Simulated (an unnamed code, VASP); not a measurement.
# SiTe: VASP beside the unnamed code, part 2 of 2

Aim: how closely do two programs agree when they are given the same cell, functional and k mesh? The cell is generated by rule, not measured, and may not be a known phase. The cell is taken from a series of runs on this material, whose earlier steps may have relaxed, scaled, displaced or heated it; both programs get it as it stands.

VASP 6.6.1 and the unnamed code.

So far. Step 5 (unnamed code: single point, LDA, pair 2): The run ends at a pressure of -1.88 GPa, with forces up to 0.70 eV/Å. Step 6 (VASP: single point, LDA, pair 2): The run ends at a pressure of -1.78 GPa, with forces up to 0.71 eV/Å.

The structure was built from a prototype and need not be the compound's stable phase.

## (7) Comparison

What differs besides the data sets and the points named for the pairs above, as far as they apply: the data sets hold 40 valence electrons in the unnamed code (on norm-conserving files, of PseudoDojo where its log says so) and 20 in VASP. Total energies have different zeros and are not compared.

Both answers:

| quantity | unnamed code | VASP | difference |
| --- | --- | --- | --- |
| pressure (GPa) | -1.88 | -1.78 | -0.10 |

Forces (eV/Å; atoms numbered as in POSCAR):

| atom | unnamed code x, y, z | VASP x, y, z |
| --- | --- | --- |
| Si1 | 0.613, -0.043, -0.043 | 0.625, -0.056, -0.056 |
| Si2 | 0.613, 0.043, 0.043 | 0.625, 0.056, 0.056 |
| Te3 | -0.613, 0.240, 0.240 | -0.625, 0.243, 0.243 |
| Te4 | -0.613, -0.240, -0.240 | -0.625, -0.243, -0.243 |

The forces differ by 10 meV/Å r.m.s., which is 2.7 % of the r.m.s. force of 0.388 eV/Å (both taken over all components).

## (8) VASP: single point, LDA, pair 3

With cell and atoms fixed, the geometry can't cause a difference; cores, projectors, grids and the points listed under the comparison can.

INCAR reads:

```
SYSTEM = SiTe
PREC = Accurate
ENCUT = 500
EDIFF = 1E-06
NELM = 120
ISMEAR = 1
SIGMA = 0.15
LREAL = .FALSE.
ALGO = Normal
GGA = PW92
NBANDS = 16
LORBIT = 11
LWAVE = .FALSE.
LCHARG = .FALSE.
ISIF = 2
LASPH = .TRUE.
GGA_COMPAT = .FALSE.
KPAR = 2
```

POSCAR reads:

```
SiTe
1.0
    0.0000000000     -3.1888223209     -3.1888223209
    0.0000000000      3.1888223209     -3.1888223209
    6.3776446417      0.0000000000      0.0000000000
Si Te
2 2
Direct
    0.4894115697      0.4851885551      0.5000000000
    0.0105884303      0.0148114449      0.0000000000
    0.9819458676      0.5252547147      0.2500000000
    0.5180541324      0.9747452853      0.7500000000
```

KPOINTS reads:

```
Automatic mesh
0
Gamma
8 8 6
0 0 0
```

The projector-augmented-wave data sets are Si and Te (LDA family, release 64).

Started as:

```sh
$ mpirun -np 2 vasp_std
```

What it wrote:

```text
[... set-up lines as in an earlier step ...]
 entering main loop
       N       E                     dE             d eps       ncg     rms          rms(c)
DAV:   1     0.645083151867E+02    0.64508E+02   -0.70565E+03  4352   0.940E+02
DAV:   2    -0.122725530155E+02   -0.76781E+02   -0.74450E+02  5960   0.139E+02
DAV:   3    -0.170544934027E+02   -0.47819E+01   -0.47448E+01  5952   0.372E+01
DAV:   4    -0.171522649444E+02   -0.97772E-01   -0.97760E-01  6176   0.607E+00
[...]
DAV:   9    -0.170637101500E+02   -0.62674E-05   -0.94205E-05  6504   0.561E-02    0.458E-02
DAV:  10    -0.170637132823E+02   -0.31323E-05   -0.72342E-06  4760   0.137E-02    0.561E-03
DAV:  11    -0.170637128407E+02    0.44160E-06   -0.10714E-06  2280   0.581E-03
   1 F= -.17063713E+02 E0= -.17063887E+02  d E =0.522252E-03
```

Hardware: 2 MPI ranks of Intel Xeon Platinum 8259CL at 2.50GHz (Skylake/Cascade Lake), shared host.

Parts of OUTCAR (step 8):

```text
  Total        0.1215129      0.3220968      0.0706975      0.0000000     -0.0414160      0.0000000
  in kB        1.5010044      3.9787444      0.8733006      0.0000000     -0.5115965      0.0000000
  external PRESSURE =       2.1176831 kB  Pullay stress =       0.0000000 kB

 POSITION                                       TOTAL-FORCE (eV/Angst)
 -----------------------------------------------------------------------------------
      3.18882     -0.01347     -3.10783        -0.017779      0.001704     -0.009994
      0.00000      0.01347     -0.08100        -0.017779     -0.001704      0.009994
      1.59441     -1.45631     -4.80619         0.017779      0.145506     -0.025772
      4.78323      1.45631     -4.76027         0.017779     -0.145506      0.025772
 -----------------------------------------------------------------------------------
    total drift:                                0.000002     -0.000000     -0.000000

  FREE ENERGIE OF THE ION-ELECTRON SYSTEM (eV)
  ---------------------------------------------------
  free  energy   TOTEN  =       -17.0637128407 eV

  energy  without entropy=      -17.0642350932  energy(sigma->0) =      -17.06388692

[... 1 part as in an earlier step ...]

[... 2 further parts left out ...]
[key lines of the parts left out:]
E-fermi :   4.6071
```

The run ends at a pressure of 0.21 GPa, with forces up to 0.15 eV/Å.

## (9) the unnamed code: single point, LDA, pair 3

The same cell, functional (in two slightly different forms), mesh and smearing now go to the unnamed code, which takes its cutoff from its data sets.

The cell is taken from a series of runs on this material, whose earlier steps may have relaxed, scaled, displaced or heated it; both programs get it as it stands.

input.yaml reads:

```yaml
crystal:
  lattice:
    - [0.0, -3.1888223209, -3.1888223209]
    - [0.0, 3.1888223209, -3.1888223209]
    - [6.3776446417, 0.0, 0.0]
  atoms:
    - { symbol: Si, position: [0.4894115697, 0.4851885551, 0.5] }
    - { symbol: Si, position: [0.0105884303, 0.0148114449, 0.0] }
    - { symbol: Te, position: [-0.0180541324, 0.5252547147, 0.25] }
    - { symbol: Te, position: [0.5180541324, -0.0252547147, 0.75] }
kpoints:
  mp_grid: { grid: [8, 8, 6] }
hamiltonian:
  xc: lda
  pseudopotentials: { kind: nc }
scf:
  occupations: { method: methfessel_paxton, width: 0.15 }
output:
  forces: true
  stress: true
  eigenvalues: true
```

Started as:

```sh
$ dft run input.yaml --threads 4 --pin off --max-ram 7168MiB --backend cpu --events-out ev --progress --plain --runs-dir out
```

What it wrote:

```text
[...]
Crystal: 4 atoms, lattice volume = 129.703 Å³
Basis set: ecut = 1120 eV, 11091 PW (Γ)
Bands: 24, of which v1, the nominal top of the filled ones, is band 20 counted from 1 (19 counted from 0)
Symmetry: 2 space group operations
[...]
k-points: 136 of 384 (time reversal used)
[...]
P = ⅓ Tr σ = 0.0976 GPa (0.976 kbar)
--- Band table (eV; the first three rows and the last of 136) ---
  k-point 0: bands = [... 16 lower, 3.6986, 3.7397, 3.7583, 5.2322, 5.7709, 6.7827, 6.7837, 6.8560]
  k-point 1: bands = [... 16 lower, 3.5141, 3.5447, 4.2988, 5.2585, 5.8690, 6.6119, 7.0660, 7.1583]
  k-point 2: bands = [... 16 lower, 3.1110, 3.1263, 5.0908, 5.3378, 6.0910, 6.2998, 7.7692, 7.8534]
  k-point 135: bands = [... 16 lower, 1.7650, 1.7650, 6.8390, 6.8390, 7.6363, 7.6363, 8.5012, 8.5012]
[key lines of the parts left out:]
SCF converged after 8 iterations
Free energy (F): -5919.992967 eV
Fermi energy:    6.221030 eV
```

Wall time 35 s (4 threads of Arm Neoverse V1, shared host).

The run ends at a pressure of 0.10 GPa, with forces up to 0.15 eV/Å.

## (10) Side by side

What differs besides the data sets and the points named for the pairs above, as far as they apply: the data sets hold 40 valence electrons in the unnamed code (on norm-conserving files, of PseudoDojo where its log says so) and 20 in VASP. Total energies have different zeros and are not compared.

Compared:

| quantity | unnamed code | VASP | difference |
| --- | --- | --- | --- |
| pressure (GPa) | 0.10 | 0.21 | -0.11 |

Forces (eV/Å; atoms numbered as in POSCAR):

| atom | unnamed code x, y, z | VASP x, y, z |
| --- | --- | --- |
| Si1 | -0.018, 0.002, -0.013 | -0.018, 0.002, -0.010 |
| Si2 | -0.018, -0.002, 0.013 | -0.018, -0.002, 0.010 |
| Te3 | 0.018, 0.144, -0.025 | 0.018, 0.146, -0.026 |
| Te4 | 0.018, -0.144, 0.025 | 0.018, -0.146, 0.026 |

The forces differ by 1.6 meV/Å r.m.s., which is 2.6 % of the r.m.s. force of 0.061 eV/Å (both taken over all components).

## (11) Results

- r.m.s. force difference (single point, LDA, pair 1): 2.9 % of the r.m.s. force
- r.m.s. force difference (single point, LDA, pair 2): 2.7 % of the r.m.s. force
- r.m.s. force difference (single point, LDA, pair 3): 1.6 meV/Å

**Reading.** The r.m.s. force difference is 2.9 % of the r.m.s. force (single point, LDA, pair 1), at about the 3 % picked in this series as the mark of a large difference. The data sets hold unlike numbers of valence electrons (40 in the unnamed code and 20 in VASP), so part of the differences may come from the potentials. 5 further pairs of this series are not shown here. How closely two codes agree says nothing of how well the functional describes the real material.

[Lines on the potential files, build, host, timing and source positions are cut from VASP's logs without a mark.]

[Logs are printed without paths, hosts, clocks, repeated set-up lines and the standing remarks that a program may print on its own settings, such as how far it seeks lower states.]

[Hosts, paths, dates, database ids (printed as entryN), source tags and the programs' standing remarks are cut or masked in the printed files.]

[VASP runs that did not converge can be left out without a line of their own.]
